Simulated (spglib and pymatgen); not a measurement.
Space group P2/c (No. 13); a = 7.9120 Å, b = 7.1736 Å, c = 12.6057 Å, α = γ = 90.00°, β = 101.15°

| atom | site | symmetry | x | y | z |
|---|---|---|---|---|---|
| Ba | 2f | 2 | 0.5000 | 0.1491 | 0.7500 |
| Al | 4g | 1 | 0.2982 | 0.2742 | 0.0578 |
| Cl | 4g | 1 | 0.5677 | 0.2057 | 0.1017 |
| Cl | 4g | 1 | 0.2199 | 0.7194 | 0.3853 |
| Cl | 4g | 1 | 0.1635 | 0.0605 | 0.1267 |
| Cl | 4g | 1 | 0.2479 | 0.5418 | 0.1203 |

Problem. Decompose the zone-centre vibrations into irreducible representations and say which are IR or Raman active.

Solution. Point group 2/m, 22 atoms in the primitive cell, 66 modes. Γ = 16Ag + 17Bg + 16Au + 17Bu. Acoustic: Au + 2Bu. IR active: 15Au + 15Bu. Raman active: 16Ag + 17Bg. Silent: none. (Labels as in phonopy's character tables, standard setting.)

Structure: Materials Project mp-30023, relaxed with DFT. (spglib and pymatgen; tolerance 0.01 Å.)
